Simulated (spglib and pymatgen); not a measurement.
Simulated powder pattern, Fe Kα, λ = 1.93735 Å (kinematic, ideal powder, no thermal factors, no anomalous dispersion; the 14 strongest lines at most, above 1 %, up to 2θ = 90°):

| 2θ (°) | I/Imax (%) |
|---|---|
| 34.71 | 33 |
| 42.64 | 16 |
| 44.54 | 100 |
| 46.51 | 25 |
| 50.03 | 21 |
| 51.21 | 23 |
| 53.39 | 31 |
| 55.72 | 11 |
| 56.47 | 24 |
| 72.95 | 9.4 |
| 76.08 | 13 |
| 79.40 | 11 |
| 79.70 | 14 |
| 80.83 | 10 |

### Question
To which candidate does the pattern belong?
A. ZnGa11Co4, P2/m (No. 10), a = 6.1813 Å, b = 6.3145 Å, c = 6.2408 Å, α = γ = 90.00°, β = 90.09°
B. Dy2GaCo2, Immm (No. 71), a = 4.0952 Å, b = 5.3284 Å, c = 8.2913 Å, α = β = γ = 90.00°
C. Dy2GaNi2, Immm (No. 71), a = 4.1661 Å, b = 5.3015 Å, c = 8.1761 Å, α = β = γ = 90.00°
D. DyGa2Cu3, P6/mmm (No. 191), a = b = 5.2549 Å, c = 4.0155 Å, α = β = 90.00°, γ = 120.00°

### Answer
B, Dy2GaCo2, Immm (No. 71), a = 4.0952 Å, b = 5.3284 Å, c = 8.2913 Å, α = β = γ = 90.00°

Other candidates: DyGa2Cu3, DFT-relaxed, Materials Project mp-568354; Dy2GaNi2, DFT-relaxed, Materials Project mp-1206933; ZnGa11Co4, DFT-relaxed, Materials Project mp-1215609.

Structure: Materials Project mp-1206476, relaxed with DFT. Analysis: spglib and pymatgen, 0.01 Å.
